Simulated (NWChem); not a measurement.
|  | SMILES | formula | geometry optimised at |
|---|---|---|---|
| A | [OH][Be][F] | BeHOF | PBE-D3(BJ)/def2-SVP |
| B | C=[CH][SnH2][CH3] | C3H8Sn | PBE0/def2-SVP |
| C | C[O][SnH]([Cl])[Cl] | CH4Cl2OSn | PBE-D3(BJ)/def2-SVP |
| D | [GeH3][Te]O | GeH4TeO | PBE0/def2-SVP |

**Question.** Rank by dipole moment, lowest first, as NWChem gives it at PBE/def2-SVP; def2 core potentials past Kr. Flexible species stand in one conformer each, which need not be the lowest.

**Answer.** B (0.73 D), C (1.14 D), D (1.54 D), A (2.30 D)
